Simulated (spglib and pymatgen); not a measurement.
# DyY₇O₁₂: one structure

DyY7O12: orthorhombic, a = 10.6039 Å, b = 10.6051 Å, c = 10.6074 Å, α = 90.00°, β = 90.00°, γ = 90.00°.

Question: Give the spacings of the planes (321) and (-1 -1 3) and the angle between them.

Answer: d(321) = 2.834 Å, d(-1 -1 3) = 3.198 Å, angle between normals 99.3°; both lie in the zone [7 -10 -1].

Question: Give the spacings of the planes (123) and (212) and the angle between them.

Answer: d(123) = 2.835 Å, d(212) = 3.535 Å, angle between normals 27.0°; both lie in the zone [1 4 -3].

Question: Compute d for (-1 1 0) and (0 1 -1) and their interplanar angle.

Answer: d(-1 1 0) = 7.499 Å, d(0 1 -1) = 7.500 Å, angle between normals 60.0°; both lie in the zone [-1 -1 -1].

The structure is the DFT-relaxed one (GGA, GGA+U or r2SCAN) of Materials Project entry mp-766292. (spglib and pymatgen; tolerance 0.01 Å.)
